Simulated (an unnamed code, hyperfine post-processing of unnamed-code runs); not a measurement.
# From spin density to shift: 25Mg in MgCoF6

A spin-polarised calculation (DFT, PBEsol+U, plane-wave PAW, default files (PAW set soft_2), collinear spin, scalar-relativistic; the unnamed code) with all Co moments parallel (S = 2.5 each) puts a spin density ρ↑ − ρ↓ of 0.2053 e/Å³, counted along the moments, at one Mg nucleus (6 Co through links of 144° (6)). Take g = 2, spin-only moments and Θ = 0 K (a pure Curie law); γ/2π of 25Mg is -2.6083 MHz/T.

**Task.** Find the contact field, the hyperfine constant and the contact shift at 320 K and 270 K, supposing that the crystal is a paramagnet with these local moments at both.

1. A spin density ρ_s carries a moment density μB ρ_s, and the contact field is B_c = (2μ₀/3) μB ρ_s. For 1 e/Å³ that is 7.769 T, so B_c = 1.595 T.

2. With H = A S·I summed over the ions, A = γB_c/(2πS) = -2.6083 × 1.595 / 2.5 = -1.66 MHz.

3. In a field B0 the paramagnet reaches only a fraction of saturation, M/M_sat = g μB (S + 1) B0 / [3 k_B (T − Θ)]. At 320 K this is 4.8979e-03 per tesla, or 3.45 % at 7.05 T.

4. The shift is that fraction of B_c over B0, so B0 drops out: δ = 1.595 × 4.8979e-03 × 10⁶ = 7810 ppm at 320 K.

5. At 270 K it scales by (320 − Θ)/(270 − Θ) = 1.185, to 9260 ppm.

6. The sign says that the spin at the nucleus is parallel to the Co moments, as where half-filled orbitals delocalise onto the site. Over this level and the 1 other of the session's ladder with the same moment and an open gap (any hybrids aside), the field runs from 1.56 to 1.60 T. Spin flips in this cell gave a rough Θ of -45 K, not relied on, which would scale the first shift by 0.88. The flip reverses only 4 of the 6 nearest couplings; if all are alike and farther ones are small, Θ would be near -67 K, and at 320 K every shift would be 0.83 times the value at Θ = 0. Orbital and pseudocontact parts are not included.

Wall times in the study that this comes from, which may hold more runs than are used here (unnamed code, MgCoF6, 16 atoms, cutoff 420 eV), all on 4 threads of Arm Neoverse V1, shared host:

| run | level | k-mesh | runs | wall time |
| --- | --- | --- | --- | --- |
| relaxation of atoms and fields at the nuclei | PBEsol+U, spin-polarised | 5×3×5 | 1 | 91 s |
| SCF and fields at the nuclei | PBEsol+U, spin-polarised | 6×3×6 | 3 | 29 to 63 s each |
| SCF and fields at the nuclei | PBEsol, spin-polarised | 6×3×6 | 1 | 51 s |
| SCF and fields at the nuclei (altered settings) | PBEsol+U, spin-polarised | 6×3×6 | 1 | 65 s |

[Hosts, paths, dates, database ids (printed as entryN), source tags and the programs' standing remarks are cut or masked in the printed files.]
